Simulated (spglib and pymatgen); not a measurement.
## CrPbO$_{4}$ in P2₁/c

Space group P2₁/c (No. 14); a = 6.8069 Å, b = 7.4335 Å, c = 8.7172 Å, α = 90.00°, β = 127.15°, γ = 90.00°

| atom | site | symmetry | x | y | z |
|---|---|---|---|---|---|
| Cr | 4e | 1 | 0.3195 | 0.3355 | 0.2007 |
| Pb | 4e | 1 | 0.1789 | 0.8580 | 0.2798 |
| O | 4e | 1 | 0.6019 | 0.2881 | 0.3876 |
| O | 4e | 1 | 0.3456 | 0.4011 | 0.0317 |
| O | 4e | 1 | 0.1929 | 0.4921 | 0.2494 |
| O | 4e | 1 | 0.1408 | 0.1555 | 0.1248 |

Problem. How many optical modes are there at Γ, of which symmetry, and which show in IR and Raman spectra?

Solution. Point group 2/m, 24 atoms in the primitive cell, 72 modes. Γ = 18Ag + 18Bg + 18Au + 18Bu. Acoustic: Au + 2Bu. IR active: 17Au + 16Bu. Raman active: 18Ag + 18Bg. Silent: none. (Labels as in phonopy's character tables, standard setting.)

Problem. Which tensor components does the point group allow?

Solution. 
* **Point group**: 2/m
* **Centre of inversion**: yes
* **Chiral (Sohncke) group**: no
* **Spontaneous polarisation**: forbidden
* **Dielectric tensor**: 4 independent; non-zero ε11, ε22, ε33, ε13
* **Piezoelectric tensor**: all zero
* **Elastic tensor**: 13 independent; non-zero C11, C12, C13, C15, C22, C23, C25, C33, C35, C44, C46, C55, C66

(Cartesian frame: b along y, a along x; Voigt indices.)

Coordinates from mp-19146 of the Materials Project (computed, not measured). By spglib and pymatgen, symprec 0.01 Å.
